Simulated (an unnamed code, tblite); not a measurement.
Bond stretch in FBe (cation, charge +1), lowest triplet found (which spin is the ground state isn't settled by this scan).

- UCCSDT(Q) = CCSDT(Q) on UHF/cc-pVDZ, frozen core (unnamed code)
- GFN2-xTB, 300 K electronic temperature (tblite)
- ROMP2 = MP2 on ROHF/cc-pVDZ, frozen core (unnamed code)

Total energies in hartree (comparable only within one method and basis):

| R / Å | UCCSDT(Q) | GFN2-xTB | ROMP2 |
|---|---|---|---|
| 1.11 | -113.58969 | -4.56693 | -113.57584 |
| 1.20 | -113.67894 | -4.63141 | -113.66508 |
| 1.26 | -113.71952 | -4.65526 | -113.70562 |
| 1.33 | -113.75366 | -4.67133 | -113.73973 |
| 1.38 | -113.77156 | -4.67771 | -113.75760 |
| 1.45 | -113.78992 | -4.68257 | -113.77592 |
| 1.49 | -113.79768 | -4.68395 | -113.78367 |
| 1.55 | -113.80647 | -4.68452 | -113.79245 |
| 1.61 | -113.81261 | -4.68384 | -113.79858 |
| 1.66 | -113.81617 | -4.68264 | -113.80216 |
| 1.73 | -113.81941 | -4.68034 | -113.80543 |
| 1.83 | -113.82156 | -4.67630 | -113.80767 |
| 1.91 | -113.82195 | -4.67276 | -113.80816 |
| 2.07 | -113.82086 | -4.66542 | -113.80731 |
| 2.23 | -113.81873 | -4.65808 | -113.80546 |
| 2.46 | -113.81548 | -4.64824 | -113.80261 |
| 2.70 | -113.81264 | — | -113.80011 |
| 3.02 | -113.80988 | — | -113.79767 |
| 3.38 | -113.80774 | — | -113.79573 |
| 3.82 | -113.80599 | — | -113.79409 |
| 4.47 | -113.80447 | — | -113.79264 |
| 5.22 | -113.80371 | — | -113.79190 |

A dash means that the run gave no value there, or that the column was ended at a point which the program doubted or which failed a test of continuity chosen for this set; such a test can also cut sound points.
